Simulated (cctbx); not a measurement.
**Lattice, Laue class and space group of a new crystal**

Cell: a = 4.6570 Å, b = 6.1470 Å, c = 4.8750 Å, α = 90.00°, β = 104.45°, γ = 90.00°. Expected content of the cell: Pt4 F8.

The data are simulated with cctbx, not measured: Mo Kα, λ = 0.71073 Å, to d = 0.8 Å, 95 % of the full sphere, strongest reflection 70000 counts, noise from counting, a 2 % proportional error and a noise floor of 4 counts (s.d.); no absorption.

A first pass over the reflections prints:

```text
1061 reflections to d = 0.801 A
centring   violations  <I/sigma> of those
    A        468 of   546     29.7
    B        473 of   520     31.7
    C        463 of   526     30.2
    I        459 of   534     21.3
    R        648 of   712     30.7
    F        702 of   796     30.5
Laue class    unique    Rint  (classes that these axes allow; Friedel mates merged)
P -1              552   0.012
P 1 2/m 1         307   0.014
space group    extra absences  I>4sigma  <I/sigma>
P 1 2 1                 0          0         -  acentric
P 1 21 1                8          0      -0.2  acentric
P 1 m 1                 0          0         -  acentric
P 1 c 1                52          0       0.0  acentric
P 1 2/m 1               0          0         -  centric
P 1 21/m 1              8          0      -0.2  centric
P 1 2/c 1              52          0       0.0  centric
P 1 21/c 1             60          0       0.0  centric
Wilson B = 0.33 A^2   <|E^2-1|> = 0.957 (0.968 centric, 0.736 acentric)   E^2>4: 0.7 %
shell (A)         n   <I/sigma>
 6.15 - 1.59     40     44.4
 1.59 - 1.27     41     50.5
 1.27 - 1.11     39     55.2
 1.11 - 1.01     39     48.7
 1.01 - 0.94     32     48.7
 0.94 - 0.88     40     52.0
 0.88 - 0.84     39     53.0
 0.84 - 0.80     37     53.1
```

Q: Read the symmetry from these tables.

Every centring test has many violations, so the lattice is primitive.

Rint stays low (0.012 to 0.014) up to P 1 2/m 1, the highest class in these axes.

8 settings pass the absence test. The most absences obeyed, 60, belong to P 1 21/c 1 alone.

⟨|E²−1|⟩ = 0.957 leans to a centrosymmetric structure. The Wilson B of 0.33 Å² means U ≈ 0.0042 Å².

The true group is P2_1/c (no. 14), Laue class 2/m, centrosymmetric. The tables fix it.

The model is made up (kin elements in a known structure type, no relaxation), so it says nothing on whether the phase exists.

Cost of the run (cctbx, space-group search, PtF2): 0.36 s of wall time on 1 thread of Arm Neoverse N1, shared host.

[Logs are printed without paths, hosts, clocks, repeated set-up lines and the standing remarks that a program may print on its own settings, such as how far it seeks lower states.]
